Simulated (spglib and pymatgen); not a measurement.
## SmGa$_{2}$: one structure

The cell below is in an arbitrary setting: basis, origin, orientation and order of atoms are not standard.

```cif
data_Ga2Sm
_chemical_formula_sum 'Ga2 Sm1'
_space_group_name_H-M_alt 'P 1'
_space_group_IT_number 1
_cell_length_a 4.20997
_cell_length_b 5.98284
_cell_length_c 8.44050
_cell_angle_alpha 80.292
_cell_angle_beta 138.432
_cell_angle_gamma 134.723
loop_
_space_group_symop_operation_xyz
  'x, y, z'
loop_
_atom_site_label
_atom_site_type_symbol
_atom_site_fract_x
_atom_site_fract_y
_atom_site_fract_z
_atom_site_occupancy
Ga1 Ga 0.54690 0.40925 0.23658 1
Ga2 Ga 0.21357 0.07592 0.90325 1
Sm1 Sm 0.38024 0.24259 0.56992 1
```

### Question
Reduce this cell to its standard setting and name the space group.

### Answer
Hexagonal, point group 6/mmm, Pearson symbol hP3; the primitive cell holds 3 atoms. Sites, in one of the equivalent choices of origin:

Space group P6/mmm (No. 191); a = 4.2100 Å, b = 4.2100 Å, c = 4.2509 Å, α = 90.00°, β = 90.00°, γ = 120.00°

| atom | site | symmetry | x | y | z |
|---|---|---|---|---|---|
| Sm | 1a | 6/mmm | 0.0000 | 0.0000 | 0.0000 |
| Ga | 2d | -6m2 | 0.3333 | 0.6667 | 0.5000 |

Structure: Materials Project mp-477, relaxed with DFT. (spglib and pymatgen; tolerance 0.01 Å.)
